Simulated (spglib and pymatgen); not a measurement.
```
HoGa3Ru
1.0
    6.36199     0.00000     0.00000
    0.00000     6.36199     0.00000
    0.00000     0.00000     6.36199
Ho Ga Ru
3 9 3
Direct
  0.50000   0.50000   0.00000
  0.00000   0.50000   0.50000
  0.50000   0.00000   0.50000
  0.50000   0.50000   0.50000
  0.20973   0.20973   0.79027
  0.79027   0.79027   0.20973
  0.79027   0.20973   0.79027
  0.20973   0.79027   0.20973
  0.79027   0.79027   0.79027
  0.20973   0.20973   0.20973
  0.20973   0.79027   0.79027
  0.79027   0.20973   0.20973
  0.00000   0.00000   0.50000
  0.50000   0.00000   0.00000
  0.00000   0.50000   0.00000
```

Question: Compute the reciprocal basis b1, b2, b3 (a_i·b_j = 2π δ_ij).

Answer: rows in 1/Å:
```
0.9876  0.0000  0.0000
0.0000  0.9876  0.0000
0.0000  0.0000  0.9876
```

Zone volume 0.9633 Å⁻³.

Question: How many irreducible k-points remain of a Γ-centred 5×5×5 mesh, with time reversal?

Answer: 10 of 125.

The structure is the DFT-relaxed one (GGA, GGA+U or r2SCAN) of Materials Project entry mp-1104547. (spglib and pymatgen; tolerance 0.01 Å.)
